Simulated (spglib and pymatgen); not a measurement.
An unreduced description of a crystal follows.

```xyz
13
Lattice="-8.3846 2.4666 1.9850 2.7134 -2.4057 -5.7821 -3.1481 -5.8971 -5.9698" Properties=species:S:1:pos:R:3 pbc="T T T"
Al    -6.6514     1.1393     0.5937
Al    -4.8924    -0.4989    -0.9258
Al    -2.0991    -0.1999    -0.4841
Al    -3.1343    -3.3070    -3.5966
Al   -10.9962    -2.8464    -3.5582
Al    -8.7644    -1.6507    -2.2637
Al    -9.2870     0.3554    -0.3170
Al    -7.0063    -4.4587    -4.9344
Cr    -7.2108     0.5002    -1.8438
Cr    -8.7849    -2.4484    -4.8287
Cr    -4.5926    -3.6817    -5.8212
Cr    -3.0185    -0.7331    -2.8363
Yb    -5.9493    -2.4788    -2.9301
```

Question: Determine the space group and list the independent atoms.

Answer: Tetragonal, point group 4/mmm, Pearson symbol tI26; the primitive cell holds 13 atoms. Sites, in one of the equivalent choices of origin:

Space group I4/mmm (No. 139); a = 8.9624 Å, b = 8.9624 Å, c = 5.0679 Å, α = 90.00°, β = 90.00°, γ = 90.00°

```tsv
atom	site	symmetry	x	y	z
Yb	2a	4/mmm	0.0000	0.0000	0.0000
Al	8i	m2m.	0.0000	0.3357	0.0000
Al	8j	m2m.	0.0000	0.2285	0.5000
Cr	8f	..2/m	0.2500	0.2500	0.2500
```

The structure is the DFT-relaxed one (GGA, GGA+U or r2SCAN) of Materials Project entry mp-1104883. Analysis: spglib and pymatgen, 0.01 Å.
